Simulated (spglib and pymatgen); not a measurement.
```yaml
crystal:
  lattice:
    - [6.64794, 0.00000, 0.00000]
    - [-3.32397, 5.75728, 0.00000]
    - [0.00000, 0.00000, 4.96037]
  atoms:
    - { symbol: Gd, position: [0.66667, 0.33333, 0.75000] }
    - { symbol: Gd, position: [0.33333, 0.66667, 0.25000] }
    - { symbol: Cd, position: [0.15982, 0.31963, 0.75000] }
    - { symbol: Cd, position: [0.84018, 0.68037, 0.25000] }
    - { symbol: Cd, position: [0.84018, 0.15982, 0.25000] }
    - { symbol: Cd, position: [0.15982, 0.84018, 0.75000] }
    - { symbol: Cd, position: [0.68037, 0.84018, 0.75000] }
    - { symbol: Cd, position: [0.31963, 0.15982, 0.25000] }
```

**Question.** Convert this structure to an XYZ file.

**Answer.** 
```xyz
8
Lattice="6.6479 0.0000 0.0000 -3.3240 5.7573 0.0000 0.0000 0.0000 4.9604" Properties=species:S:1:pos:R:3 pbc="T T T"
Gd     3.3240     1.9191     3.7203
Gd     0.0000     3.8382     1.2401
Cd     0.0000     1.8402     3.7203
Cd     3.3240     3.9171     1.2401
Cd     5.0543     0.9201     1.2401
Cd    -1.7303     4.8372     3.7203
Cd     1.7303     4.8372     3.7203
Cd     1.5937     0.9201     1.2401
```

Coordinates from mp-22138 of the Materials Project (computed, not measured). Analysis: spglib and pymatgen, 0.01 Å.
